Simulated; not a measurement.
# Lattice dynamics of TaCd3 (built on the sites of a database entry of NbCd3)

How does TaCd3 (built on the sites of a database entry of NbCd3) vibrate, and is this structure a minimum?

Program: an electronic-structure code. Level of theory: DFT r2SCAN, scalar-relativistic, plane waves, PAW. Results are calculated unless marked as measured.

The structure was built from a prototype and need not be the compound's stable phase.

### Step 1. Starting point

The structure is cubic, space group Pm-3m (No. 221). Conventional cell: a = 4.257 Å, b = 4.257 Å, c = 4.257 Å, α = 90.00°, β = 90.00°, γ = 90.00°. Nearest to Ta lie 12 Cd at 3.01 Å. Nearest to Cd lie 4 Ta at 3.01 Å and 8 Cd at 3.01 Å. Farther neighbours are not listed.

### Step 2. Bringing the structure to rest

Harmonic phonons are second derivatives at a point where the forces vanish, and they are wanted at zero stress, so atoms and cell are relaxed first.

input.yaml reads:

```yaml
crystal:
  lattice:
    - [4.25664, 0.0, 0.0]
    - [0.0, 4.25664, 0.0]
    - [0.0, 0.0, 4.25664]
  atoms:
    - { symbol: Ta, position: [0.0, 0.0, 0.0] }
    - { symbol: Cd, position: [0.0, 0.5, 0.5] }
    - { symbol: Cd, position: [0.5, 0.0, 0.5] }
    - { symbol: Cd, position: [0.5, 0.5, 0.0] }
kpoints:
  mp_grid: { grid: [8, 8, 8] }
hamiltonian:
  xc: r2scan
scf:
  occupations: { method: gaussian, width: 0.1 }
output:
  forces: true
  stress: true
  eigenvalues: true
relax:
  adjacent_minimum: "off"
  f_tol: 0.005
  max_steps: 80
  cell: { stress_tol: 0.05 }
```

The run is started by

```console
> dft run input.yaml --threads 8 --pin off --max-ram 14336MiB --backend cpu --events-out ev --progress --plain --runs-dir out
```

Numbers of over 12 decimals in the logs are rounded to 6 here.

Log:

```text
Engine: dft, aarch64-unknown-linux-gnu
Pseudopotentials: kind: paw
Pseudopotential: Ta, paw, valence charge 13, recommended cutoff 500 eV (meta_gga), Ta.paw
Pseudopotential: Cd, paw, valence charge 20, recommended cutoff 500 eV (meta_gga), Cd.paw
Functional definition: r2SCAN
  parameter k0 = 0.174
  parameter k1 = 0.065
  parameter a1 = 4.9479
  exchange = r2scan_x(k0 = k0, k1 = k1, a1 = a1)
  correlation = r2scan_c
Crystal: 4 atoms, lattice volume = 77.126 Å³
Basis set: ecut = 500 eV, 1935 PW (Γ), exchange–correlation on 128×128×128 points (64 copies of the dense FFT grid, shifted against one another)
Bands: 44, of which v1, the nominal top of the filled ones, is band 37 counted from 1 (36 counted from 0)
Symmetry: 48 space group operations
Space group: Pm-3m (ITA 221), of the structure as read, at distance tolerance 4.3e-5 Å
k-points: 35 of 512
Non-local potential: Ta, projectors of the file, l = 0: 3, l = 1: 2, l = 2: 2, l = 3: 1
Non-local potential: Cd, projectors of the file, l = 0: 3, l = 1: 2, l = 2: 2, l = 3: 1
PAW form: soft (Blöchl's): semilocal exchange-correlation on the pseudo side does not see the compensation charge
PAW frozen core: Ta, regenerated for the run's functional (the file was generated under x = pbe(κ = 0.804, μ = 0.219515), c = pbe(β = 0.066725))
PAW frozen core: Cd, regenerated for the run's functional (the file was generated under x = pbe(κ = 0.804, μ = 0.219515), c = pbe(β = 0.066725))
PAW one-centre angular grid: Ta, 590 points (default); XC on 160 Gauss nodes
PAW one-centre angular grid: Cd, 590 points (default); XC on 160 Gauss nodes
Initial density: superposition of atomic densities (neutral atoms: chi_scale 0, normalization atom), corrected by the library's trained network
Initial wavefunctions: pseudopotential atomic-orbital guess
Functional: x = r2scan, c = r2scan; τ floored in thin density (d = 2e-4 eV/Å³)
SCF iter   1: F=—  HF=-34747.759077 eV  |F-HF|=—  |Δ(HF+E_count)|=         —  Δρ=6.72e-3  dr2=3.16e-2  dr2_τ=2.99e-2  ethr=1.77e-3  ⟨swp⟩=6.2  Hψ=5203  notcnv=0
preconditioner: auto → Kerker (q_TF=auto, 2.703 Å⁻¹)  [metal: Δε(μ)=0.017 eV  Ē_g=11.427 eV  σ=0.100 eV  W_gap=0.09  n_scr=26 (ndim 8)  ℏωp=27.1 eV  f_vac=0.000  D(μ)=1.69/eV (n_scr^D=6)]
SCF iter   2: F=—  HF=-34747.782581 eV  |F-HF|=—  |Δ(HF+E_count)|=   2.35e-2  Δρ=4.11e-3  dr2=1.11e-2  dr2_τ=1.14e-3  ethr=4.33e-5  ⟨swp⟩=2.2  Hψ=2200  notcnv=0  defer=2
SCF iter   3: F=—  HF=-34747.782558 eV  |F-HF|=—  |Δ(HF+E_count)|=   2.25e-5  Δρ=8.53e-4  dr2=9.73e-4  dr2_τ=8.92e-5  ethr=1.52e-5  ⟨swp⟩=2.0  Hψ=2133  notcnv=0  defer=2
SCF iter   4: F=—  HF=-34747.782779 eV  |F-HF|=—  |Δ(HF+E_count)|=   2.20e-4  Δρ=3.46e-4  dr2=2.45e-4  dr2_τ=9.92e-6  ethr=1.33e-6  ⟨swp⟩=2.1  Hψ=1711  notcnv=0  defer=2
SCF iter   5: F=—  HF=-34747.782794 eV  |F-HF|=—  |Δ(HF+E_count)|=   1.50e-5  Δρ=9.09e-5  dr2=8.08e-6  dr2_τ=1.78e-6  ethr=3.36e-7  ⟨swp⟩=2.0  Hψ=2120  notcnv=0  defer=2
SCF iter   6: F=—  HF=-34747.782803 eV  |F-HF|=—  |Δ(HF+E_count)|=   9.35e-6  Δρ=3.29e-5  dr2=6.33e-7  dr2_τ=8.73e-8  ethr=1.11e-8  ⟨swp⟩=2.0  Hψ=2296  notcnv=0  defer=2
SCF iter   7: F=-34747.782804 eV  HF=-34747.782804 eV  |F-HF|=1.17e-8  |Δ(HF+E_count)|=   2.96e-7  Δρ=8.87e-6  dr2=6.14e-8  dr2_τ=3.13e-9  ethr=1.37e-10  ⟨swp⟩=8.6  Hψ=6217  notcnv=0
SCF 1 converged in 7 iterations: F = -34747.782804 eV  dr2 = 6.14e-8
  greatest PAW one-centre occupation: 1.001 electrons in one spin orbital (limit 2), on the Cd atom at site 3 (counted from 0), in its partial waves of l = 0
relax step   1: F+E_penalty+E_count = -34747.78280351 eV  Δ(F+E_penalty+E_count) = +0.000e0 eV  max|allowed force component| = 3.639e-28 eV/Å  Δτ_max = 0.0000 Å  P = +0.111 GPa  Ω = 77.126 Å³  (7 SCF iters, dr2 threshold 1.00e-7 eV, accepted)
Crystal: 4 atoms, lattice volume = 77.322 Å³
Initial density: handed on by an earlier stage of this run
Initial wavefunctions: those handed on with the density
iter 1 solved again at ethr=1.24e-7 eV; its pass at ethr=3.10e-3 eV (dr2=9.05e-5 eV) is discarded
SCF iter   1: F=—  HF=-34747.781907 eV  |F-HF|=—  |Δ(HF+E_count)|=         —  Δρ=3.07e-4  dr2=1.08e-4  dr2_τ=5.53e-4  ethr=1.24e-7  ⟨swp⟩=2.0  Hψ=6366  notcnv=0
preconditioner: auto → Kerker (q_TF=auto, 2.702 Å⁻¹)  [metal: Δε(μ)=0.070 eV  Ē_g=11.331 eV  σ=0.100 eV  W_gap=0.36  n_scr=26 (ndim 8)  ℏωp=27.0 eV  f_vac=0.000  D(μ)=1.69/eV (n_scr^D=6)]
SCF iter   2: F=—  HF=-34747.782623 eV  |F-HF|=—  |Δ(HF+E_count)|=   7.16e-4  Δρ=1.18e-4  dr2=3.09e-5  dr2_τ=4.37e-7  ethr=1.24e-7  ⟨swp⟩=2.0  Hψ=2680  notcnv=0
SCF iter   3: F=—  HF=-34747.782638 eV  |F-HF|=—  |Δ(HF+E_count)|=   1.47e-5  Δρ=4.63e-5  dr2=4.12e-6  dr2_τ=5.66e-7  ethr=4.23e-8  ⟨swp⟩=2.0  Hψ=1644  notcnv=0
SCF iter   4: F=—  HF=-34747.782630 eV  |F-HF|=—  |Δ(HF+E_count)|=   8.01e-6  Δρ=2.22e-5  dr2=8.68e-7  dr2_τ=2.89e-8  ethr=5.65e-9  ⟨swp⟩=1.8  Hψ=1585  notcnv=0
SCF iter   5: F=—  HF=-34747.782630 eV  |F-HF|=—  |Δ(HF+E_count)|=   9.49e-8  Δρ=6.79e-6  dr2=6.25e-8  dr2_τ=1.51e-9  ethr=1.19e-9  ⟨swp⟩=2.8  Hψ=2585  notcnv=0
SCF iter   6: F=-34747.782630 eV  HF=-34747.782630 eV  |F-HF|=8.97e-9  |Δ(HF+E_count)|=   2.47e-9  Δρ=2.64e-6  dr2=1.46e-8  dr2_τ=5.78e-10  ethr=4.20e-11  ⟨swp⟩=4.4  Hψ=4789  notcnv=0
SCF 2 converged in 6 iterations: F = -34747.782630 eV  dr2 = 1.46e-8
relax step   2: F+E_penalty+E_count = -34747.78262955 eV  Δ(F+E_penalty+E_count) = +1.740e-4 eV  max|allowed force component| = 4.575e-29 eV/Å  Δτ_max = 0.0000 Å  P = -0.172 GPa  Ω = 77.322 Å³  energy of the carried Pulay correction = -1.363e-4 eV  (6 SCF iters, dr2 threshold 3.07e-8 eV, rejected (line search))
Crystal: 4 atoms, lattice volume = 77.203 Å³
iter 1 solved again at ethr=4.64e-8 eV; its pass at ethr=3.10e-3 eV (dr2=3.38e-5 eV) is discarded
SCF iter   1: F=—  HF=-34747.782512 eV  |F-HF|=—  |Δ(HF+E_count)|=         —  Δρ=1.89e-4  dr2=4.06e-5  dr2_τ=2.05e-4  ethr=4.64e-8  ⟨swp⟩=2.0  Hψ=6362  notcnv=0
preconditioner: auto → Kerker (q_TF=auto, 2.703 Å⁻¹)  [metal: Δε(μ)=0.071 eV  Ē_g=11.333 eV  σ=0.100 eV  W_gap=0.36  n_scr=26 (ndim 8)  ℏωp=27.1 eV  f_vac=0.000  D(μ)=1.69/eV (n_scr^D=6)]
SCF iter   2: F=—  HF=-34747.782777 eV  |F-HF|=—  |Δ(HF+E_count)|=   2.66e-4  Δρ=7.10e-5  dr2=1.12e-5  dr2_τ=1.63e-7  ethr=4.64e-8  ⟨swp⟩=2.0  Hψ=2675  notcnv=0
SCF iter   3: F=—  HF=-34747.782781 eV  |F-HF|=—  |Δ(HF+E_count)|=   3.86e-6  Δρ=2.84e-5  dr2=1.49e-6  dr2_τ=2.05e-7  ethr=1.54e-8  ⟨swp⟩=1.9  Hψ=1643  notcnv=0
SCF iter   4: F=—  HF=-34747.782777 eV  |F-HF|=—  |Δ(HF+E_count)|=   4.57e-6  Δρ=1.35e-5  dr2=3.05e-7  dr2_τ=1.11e-8  ethr=2.04e-9  ⟨swp⟩=1.8  Hψ=1587  notcnv=0
SCF iter   5: F=—  HF=-34747.782777 eV  |F-HF|=—  |Δ(HF+E_count)|=   2.89e-8  Δρ=4.04e-6  dr2=2.18e-8  dr2_τ=5.07e-10  ethr=4.18e-10  ⟨swp⟩=2.6  Hψ=2480  notcnv=0
SCF iter   6: F=—  HF=-34747.782777 eV  |F-HF|=—  |Δ(HF+E_count)|=  8.88e-10  Δρ=1.56e-6  dr2=5.18e-9  dr2_τ=1.93e-10  ethr=2.99e-11  ⟨swp⟩=2.2  Hψ=2436  notcnv=0
SCF iter   7: F=—  HF=-34747.782777 eV  |F-HF|=—  |Δ(HF+E_count)|=  6.04e-10  Δρ=3.98e-7  dr2=1.50e-10  dr2_τ=3.48e-12  ethr=7.09e-12  ⟨swp⟩=2.0  Hψ=1712  notcnv=0
SCF iter   8: F=-34747.782777 eV  HF=-34747.782777 eV  |F-HF|=3.64e-11  |Δ(HF+E_count)|=  9.46e-11  Δρ=1.08e-7  dr2=1.28e-11  dr2_τ=9.29e-13  ethr=1.00e-12  ⟨swp⟩=4.7  Hψ=5074  notcnv=0
SCF 3 converged in 8 iterations: F = -34747.782777 eV  dr2 = 1.28e-11
relax step   3: F+E_penalty+E_count = -34747.78277675 eV  Δ(F+E_penalty+E_count) = +2.676e-5 eV  max|allowed force component| = 1.019e-29 eV/Å  Δτ_max = 0.0000 Å  P = -0.000 GPa  Ω = 77.203 Å³  energy of the carried Pulay correction = -5.332e-5 eV  (8 SCF iters, accepted)
Initial wavefunctions: pseudopotential atomic-orbital guess (no wavefunctions were taken with the density)
iter 1 solved again at ethr=1.82e-8 eV; its pass at ethr=3.10e-3 eV (dr2=1.33e-5 eV) is discarded
SCF iter   1: F=—  HF=-34747.782807 eV  |F-HF|=—  |Δ(HF+E_count)|=         —  Δρ=3.65e-5  dr2=1.91e-8  dr2_τ=8.94e-9  ethr=1.82e-8  ⟨swp⟩=4.0  Hψ=9322  notcnv=0
preconditioner: auto → Kerker (q_TF=auto, 2.703 Å⁻¹)  [metal: Δε(μ)=0.071 eV  Ē_g=11.336 eV  σ=0.100 eV  W_gap=0.36  n_scr=26 (ndim 8)  ℏωp=27.1 eV  f_vac=0.000  D(μ)=1.69/eV (n_scr^D=6)]
SCF iter   2: F=—  HF=-34747.782823 eV  |F-HF|=—  |Δ(HF+E_count)|=   1.67e-5  Δρ=1.85e-5  dr2=4.81e-9  dr2_τ=9.06e-8  ethr=2.61e-11  ⟨swp⟩=2.2  Hψ=2841  notcnv=0
SCF iter   3: F=—  HF=-34747.782826 eV  |F-HF|=—  |Δ(HF+E_count)|=   2.34e-6  Δρ=7.46e-7  dr2=4.79e-11  dr2_τ=1.66e-10  ethr=6.58e-12  ⟨swp⟩=2.1  Hψ=2371  notcnv=0
SCF iter   4: F=-34747.782826 eV  HF=-34747.782826 eV  |F-HF|=1.38e-10  |Δ(HF+E_count)|=   4.04e-9  Δρ=1.79e-7  dr2=1.54e-11  dr2_τ=1.08e-12  ethr=1.00e-12  ⟨swp⟩=5.3  Hψ=5354  notcnv=0
SCF 4 converged in 4 iterations: F = -34747.782826 eV  dr2 = 1.54e-11
  greatest PAW one-centre occupation: 1.001 electrons in one spin orbital (limit 2), on the Cd atom at site 1 (counted from 0), in its partial waves of l = 0
relax step   4: F+E_penalty+E_count = -34747.78282579 eV  Δ(F+E_penalty+E_count) = -4.904e-5 eV  max|allowed force component| = 3.425e-29 eV/Å  Δτ_max = 0.0000 Å  P = +0.000 GPa  Ω = 77.203 Å³  stress off target by 3.97e-4 GPa  SCF on the basis re-selected at this cell (its energy is not comparable with the rows above)  (4 SCF iters)
basis re-selected at this cell: Δ(F+E_penalty+E_count) = -4.904e-5 eV, ΔP = +0.000 GPa vs the last step (what re-selecting the basis moved, of the pressure what is left beyond the Pulay correction that the steps carried, after the strain that the cell walked since its last selection, with what the two solves' SCF thresholds leave and, on support functions, any second-order correction that the steps lacked; it is no m [...]
SCF converged after 4 iterations
Free energy (F): -34747.782826 eV
Harris-Foulkes:  -34747.782826 eV  (|F-HF|=1.38e-10)
Internal energy: -34747.774384 eV  (E = F + TS)
E sigma→0 (E₀):  -34747.778605 eV
Entropy (-TS):   -0.008441 eV (-2.110 meV/atom)
Fermi energy:    16.531282 eV
--- Per-component energies (eV) ---
  E_band       = -1261.845954
  E_kinetic    = 1883.276924
  E_local      = -9086.586392  (includes V_loc(G=0)·N_el)
  E_nonlocal   = 109.892414
  E_hartree    = 4261.030944
  E_xc         = -712.639310
  E_vxc        = -965.850137  (∫ρ·V_xc dr)
  E_paw        = -20732.020665  (= ΣΔE_a)
  E_vpaw       = -1788.930363  (= ΣTr[D̂ρ^β])
  E_aug_tail   = 0.000106  (compensation charges beyond the density's cutoff)
  E_vtau       = 64.289463  (kinetic-family band-sum trace: ∫τ·v_τ [+ j·A + Jᵃ·Aᵃ] dr)
  E_ewald      = -10468.277813
  E_core_change = -2.450592  (= ΣΔE_core)
  E_smearing   = -0.008441  (= −TS)
  E_closure    = -0.000000  (closes the sum)
  Σ components = -34747.782826   (vs F -34747.782826, Δ=0.00e0)
--- Forces (eV/Å), atoms counted from 1 ---
  atom   1  Ta     0.00000000    -0.00000000    -0.00000000
  atom   2  Cd     0.00000000     0.00000000     0.00000000
  atom   3  Cd    -0.00000000     0.00000000     0.00000000
  atom   4  Cd    -0.00000000     0.00000000     0.00000000
  max |Σ_I F_I| component: 6.49e-29 eV/Å
--- Stress (GPa, compression-positive) ---
        0.000397       0.000000      -0.000000
        0.000000       0.000397      -0.000000
       -0.000000      -0.000000       0.000397
  P = ⅓ Tr σ = 0.0004 GPa (0.004 kbar)
--- Band table (eV; the first three rows and the last of 35) ---
  k-point 0: bands = [... 33 lower, 15.6151, 16.5406, 16.5406, 16.5406, 18.0713, 18.0713, 18.0713, 21.3409, ... 3 higher]
  k-point 1: bands = [... 33 lower, 15.6350, 16.3606, 16.3606, 16.9271, 18.0564, 18.3484, 18.3484, 21.7438, ... 3 higher]
  k-point 2: bands = [... 33 lower, 15.6892, 16.0088, 16.0088, 17.3171, 18.0207, 19.0374, 19.0374, 21.0392, ... 3 higher]
  k-point 34: bands = [... 33 lower, 13.9684, 14.3072, 14.8999, 14.8999, 14.8999, 18.6211, 18.6211, 18.6484, ... 3 higher]
--- Relaxed structure (3 steps of the walk, 2 accepted, 1 SCFs on fresh bases) ---
  F+E_penalty+E_count = -34747.78282579 eV   max|allowed force component| = 3.425e-29 eV/Å   (the final SCF, on the basis selected at the relaxed cell)
  cell:  # Å, volume = 77.2026 Å³
    - [4.258048, 0, 0]
    - [0, 4.258048, 0]
    - [0, 0, 4.258048]
  atoms:
    - { symbol: Ta, position: [0, 0, 0] }
    - { symbol: Cd, position: [0, 0.5, 0.5] }
    - { symbol: Cd, position: [0.5, 0, 0.5] }
    - { symbol: Cd, position: [0.5, 0.5, 0] }
```

It took 7.6 s on 8 threads of Arm Neoverse V1, shared host; peak memory 0.7 GiB; 55 s of CPU time.

Little changed from the start: no atom moved by 0.005 Å and no cell edge by 0.1 %.

This step gave:

```
pressure          : 3.97e-4 GPa
volume per atom   : 19.30 Å³
gap on the k-mesh : 0 eV
```

In this step the volume went from 19.28 to 19.30 Å³/atom.

### Step 3. Tight relaxation

Phonons need a cell at rest on their own settings, so the relaxation is repeated with tight tolerances on forces and stress, using the mesh and the filling of the phonon run that follows.

input.yaml, the sections that differ from step 2:

```yaml
crystal:
  lattice:
    - [4.2580480829, 0.0, 0.0]
    - [0.0, 4.2580480829, 0.0]
    - [0.0, 0.0, 4.2580480829]
  atoms:
    - { symbol: Ta, position: [0.0, 0.0, 0.0] }
    - { symbol: Cd, position: [0.0, 0.5, 0.5] }
    - { symbol: Cd, position: [0.5, 0.0, 0.5] }
    - { symbol: Cd, position: [0.5, 0.5, 0.0] }
scf:
  occupations: { method: methfessel_paxton, width: 0.15 }
relax:
  adjacent_minimum: "off"
  f_tol: 0.001
  max_steps: 60
  cell: { stress_tol: 0.01 }
# kpoints, hamiltonian, output: as in step 2
```

Log:

```text
[...]
Crystal: 4 atoms, lattice volume = 77.203 Å³
Basis set: ecut = 500 eV, 1935 PW (Γ), exchange–correlation on 128×128×128 points (64 copies of the dense FFT grid, shifted against one another)
Bands: 44, of which v1, the nominal top of the filled ones, is band 37 counted from 1 (36 counted from 0)
Symmetry: 48 space group operations
[...]
k-points: 35 of 512
[...]
--- Relaxed structure (3 steps of the walk, 2 accepted, 1 SCFs on fresh bases) ---
[...]
cell:  # Å, volume = 77.1930 Å³
    - [4.257872, 0, 0.0]
    - [0, 4.257872, 0.0]
    - [0.0, 0.0, 4.257872]
  atoms:
    - { symbol: Ta, position: [0, 0, 0] }
    - { symbol: Cd, position: [0, 0.5, 0.5] }
    - { symbol: Cd, position: [0.5, 0, 0.5] }
    - { symbol: Cd, position: [0.5, 0.5, 0.0] }
[key lines of the parts left out:]
SCF converged after 7 iterations
Free energy (F): -34747.779200 eV
Fermi energy:    16.527254 eV
P = ⅓ Tr σ = 0.0002 GPa (0.002 kbar)
```

The job ended after 8.2 s (8 threads; peak memory 0.7 GiB; 59 s of CPU time).

Little changed from the start: no atom moved by 0.005 Å and no cell edge by 0.1 %.

This step gave:

* pressure: 2.39e-4 GPa

The forces vanish by symmetry and the pressure is 0.000 GPa, within the tolerances set. The cell now holds 19.30 Å³/atom.

### Step 4. Linear response at the zone centre

The zone centre comes first: it holds the modes that light can see, as far as symmetry allows. No field response is asked, since the mesh shows no gap.

input.yaml, the sections that differ from step 3:

```yaml
crystal:
  lattice:
    - [4.2578720579, 0.0, 0.0]
    - [0.0, 4.2578720579, 0.0]
    - [0.0, 0.0, 4.2578720579]
  atoms:
    - { symbol: Ta, position: [0.0, 0.0, 0.0] }
    - { symbol: Cd, position: [0.0, 0.5, 0.5] }
    - { symbol: Cd, position: [0.5, 0.0, 0.5] }
    - { symbol: Cd, position: [0.5, 0.5, 0.0] }
output:
  eigenvalues: true
phonons:
  method: dfpt
# kpoints, hamiltonian, scf: as in step 3
# relax: removed
```

Log:

```text
[...]
Crystal: 4 atoms, lattice volume = 77.193 Å³
Basis set: ecut = 500 eV, 1935 PW (Γ), exchange–correlation on 160×160×160 points (125 copies of the dense FFT grid, shifted against one another)
Bands: 44, of which v1, the nominal top of the filled ones, is band 37 counted from 1 (36 counted from 0)
Symmetry: 48 space group operations
k-points: 170 of 512 (irreducible under 2 space group operations, time reversal used)
[...]
SCF iter   1: F=—  HF=-34747.755666 eV  |F-HF|=—  |Δ(HF+E_count)|=         —  Δρ=6.73e-3  dr2=3.19e-2  dr2_τ=2.99e-2  ethr=1.77e-3  ⟨swp⟩=5.7  Hψ=24655  notcnv=0
[...]
SCF iter  11: F=-34747.779200 eV  HF=-34747.779200 eV  |F-HF|=1.46e-11  |Δ(HF+E_count)|=  7.28e-12  S|Δr|=    0.00e0  Δρ=4.78e-8  dr2=1.22e-12  dr2_τ=7.34e-14  ethr=1.00e-12  ⟨swp⟩=9.3  Hψ=33712  notcnv=0
SCF 1 converged in 11 iterations: F = -34747.779200 eV  dr2 = 1.22e-12
[...]
DFPT response loops at Γ: preconditioner auto → Kerker (q_TF=auto, 2.703 Å⁻¹) (partly filled bands, converged f_vac=0.000); β = 1.00, the filter's whole step (`scf.mixing.beta` (0.50) is not read by the response loops under this deck's `scf.mixing.preconditioner`; to damp them name `kerker` or `kerker_dos`, under which they read `scf.mixing.beta`, and type it under 1.00, their step now; both keys bind the ground state too); Broyden in place of MSR1
SCF converged after 11 iterations
[...]
Free energy (F): -34747.779200 eV
[...]
Internal energy: -34747.777927 eV  (E = F + TS)
E sigma→0 (E₀):  -34747.778882 eV
Entropy (-TS):   -0.001273 eV (-0.318 meV/atom)
Fermi energy:    16.527254 eV
[...]
--- Band table (eV; the first three rows and the last of 170) ---
  k-point 0: bands = [... 33 lower, 15.6167, 16.5430, 16.5430, 16.5430, 18.0726, 18.0726, 18.0726, 21.3442, ... 3 higher]
  k-point 1: bands = [... 33 lower, 15.6365, 16.3627, 16.3627, 16.9289, 18.0577, 18.3500, 18.3500, 21.7471, ... 3 higher]
  k-point 2: bands = [... 33 lower, 15.6906, 16.0105, 16.0105, 17.3184, 18.0220, 19.0395, 19.0395, 21.0424, ... 3 higher]
  k-point 169: bands = [... 33 lower, 13.9707, 14.3099, 14.9019, 14.9019, 14.9019, 18.6218, 18.6218, 18.6509, ... 3 higher]
--- Phonons (Γ-DFPT): 3 representative perturbations + reference, on 170 of 512 k-points (Σ response iterations 23) ---
  k mesh reduced under 2 symmetry operations, with k and −k counted as one. Each operation leaves every solved perturbation unchanged. A smaller set is not considered because the functional reads the kinetic-energy density
  ASR residual: 2.162e-4 → 0.000e0 eV/Å²; symmetrization residual: 1.669e-4 eV/Å²
  ASR residual per site (eV/Å²): 2.16e-4 1.82e-4 1.82e-4 1.82e-4
  Γ frequencies (cm⁻¹): 0.00 0.00 0.00 107.64 107.64 107.64 116.28 116.28 116.28 166.93 166.93 166.93
  non-analytic LO–TO correction: not included (Born effective charges unavailable; polar crystals: no LO–TO splitting at Γ)
```

Wall time 1.9 min (8 threads); peak memory 2.7 GiB; 14 min of CPU time.

This step gave:

```yaml
sum_rule_residual_before_enforcement: 2.16e-4 eV/Å²
point_group: m-3m
highest_optical_mode_at_the_zone_centre_no_lo_to_term: 166.9 cm⁻¹
lowest_optical_zone_centre_mode: 107.6 cm⁻¹
```

Patterns of degenerate modes are one choice out of their space. Modes at Γ, with each element's share of the kinetic energy:

| mode | frequency (cm⁻¹) | symmetry | Ta % | Cd % |
| --- | --- | --- | --- | --- |
| 1 | 0.0 | acoustic | 35 | 65 |
| 2 | 0.0 | acoustic | 35 | 65 |
| 3 | 0.0 | acoustic | 35 | 65 |
| 4 | 107.6 | T2u | 0 | 100 |
| 5 | 107.6 | T2u | 0 | 100 |
| 6 | 107.6 | T2u | 0 | 100 |
| 7 | 116.3 | T1u | 38 | 62 |
| 8 | 116.3 | T1u | 38 | 62 |
| 9 | 116.3 | T1u | 38 | 62 |
| 10 | 166.9 | T1u | 27 | 73 |
| 11 | 166.9 | T1u | 27 | 73 |
| 12 | 166.9 | T1u | 27 | 73 |

Displacements in mode 6 (107.6 cm⁻¹), the largest set to 1:
```
Ta1  0.00  0.00  0.00
Cd2  0.00  1.00  0.24
Cd3 -0.13  0.00 -0.24
Cd4  0.13 -1.00  0.00
```

Displacements in mode 10 (166.9 cm⁻¹), the largest set to 1:
```
Ta1  0.00 -0.21 -0.77
Cd2  0.00  0.27  1.00
Cd3  0.00 -0.20  1.00
Cd4  0.00  0.27 -0.76
```

Before it was imposed, the acoustic sum rule was missed by 2.2e-4 eV/Å². Small misses are needed for a sound result but don't prove that mesh and cutoff are converged. The lowest optical mode is real, 108 cm⁻¹.

[end of part 1 of 2]

[Logs are printed without paths, hosts, clocks, repeated set-up lines and the standing remarks that a program may print on its own settings, such as how far it seeks lower states.]

[Hosts, paths, dates, database ids (printed as entryN), source tags and the programs' standing remarks are cut or masked in the printed files.]
